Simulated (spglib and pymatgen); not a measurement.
A powder of Ce5Si4 is tetragonal.

Simulated powder pattern, Fe Kα, λ = 1.93735 Å (kinematic, ideal powder, no thermal factors, no anomalous dispersion; the 18 strongest lines at most, above 1 %, up to 2θ = 90°):

| 2θ (°) | I/Imax (%) |
|---|---|
| 29.73 | 18 |
| 30.72 | 18 |
| 32.64 | 33 |
| 33.10 | 23 |
| 34.01 | 23 |
| 37.04 | 64 |
| 39.87 | 72 |
| 41.79 | 100 |
| 42.54 | 11 |
| 44.00 | 58 |
| 46.49 | 58 |
| 48.86 | 11 |
| 61.73 | 34 |
| 67.84 | 47 |
| 67.85 | 17 |
| 72.13 | 24 |
| 74.75 | 18 |
| 88.25 | 12 |

**Question.** Index the lines and give the lattice centring and cell parameters.

**Answer.** Centring P, a = b = 7.8172 Å, c = 14.6274 Å, α = β = γ = 90.00°. Lines: 29.73° (201), 30.72° (113)+(004), 32.64° (202), 33.10° (211), 34.01° (104), 37.04° (114)+(203), 39.87° (213), 41.79° (221), 42.54° (204), 44.00° (115)+(222), 46.49° (302), 48.86° (312)+(205), 61.73° (402)+(315), 67.84° (316)+(118), 67.85° (421), 72.13° (334)+(423), 74.75° (317), 88.25° (523). The structure behind the pattern has space group P4₁2₁2 (No. 92); the lines alone need not fix it.

The structure is the DFT-relaxed one (GGA, GGA+U or r2SCAN) of Materials Project entry mp-1196829. Analysis: spglib and pymatgen, 0.01 Å.
